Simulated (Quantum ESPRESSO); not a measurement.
**Electric field gradients in TlAsF6 (changed cell)**

```
TlAsF6
1.0
    3.72073     2.14816     2.48272
   -3.72073     2.14816     2.48272
    0.00000    -4.29632     2.48272
Tl As F
1 1 6
Direct
  0.00000   0.00000   0.00000
  0.50000   0.50000   0.50000
  0.69787   0.78468   0.42893
  0.30213   0.21532   0.57107
  0.42893   0.69787   0.78468
  0.57107   0.30213   0.21532
  0.78468   0.42893   0.69787
  0.21532   0.57107   0.30213
```
The cell was made here from a computed Materials Project entry: F3 and its equivalents moved by 0.04 Å along (0.43, -0.90, 0.06), space group kept. The parent is TlAsF6 in R-3; whether this form has been observed was not checked. Stability against distortions was not tested.

Principal values are ordered |Vxx| ≤ |Vyy| ≤ |Vzz|, η = (Vxx − Vyy)/Vzz, and C_Q = eQVzz/h is given by its size. Cores are frozen. Against all-electron runs on small test molecules, this scheme's |Vzz| missed by −8 % on As, −6 to +4 % (−29 % in KF) on F. Tl had no test against all-electron runs. Spin–orbit coupling is left out, a limit on Tl.

Quadrupole moments taken as inputs (sizes, barn, from the tables of PySCF and pymatgen): ⁷⁵As 0.314.

Question: What do the calculations give at each independent site (field gradients by the PAW reconstruction of the field gradient on a scalar-relativistic PBE ground state (a modified build of Quantum ESPRESSO, JTH datasets), 22.5 Ha, k-mesh 5×5×5 through Γ)?

Answer: 
```csv
site,site symmetry,Vzz (10²¹ V/m²),η_Q,∣C_Q∣ (MHz)
Tl (atom 1),-3,-1.08,0.00,–
As (atom 2),-3,-1.06,0.00,8.05 (⁷⁵As)
"F (atoms 3, 4, 5, 6, 7, 8)",1,18.99,0.09,–
```
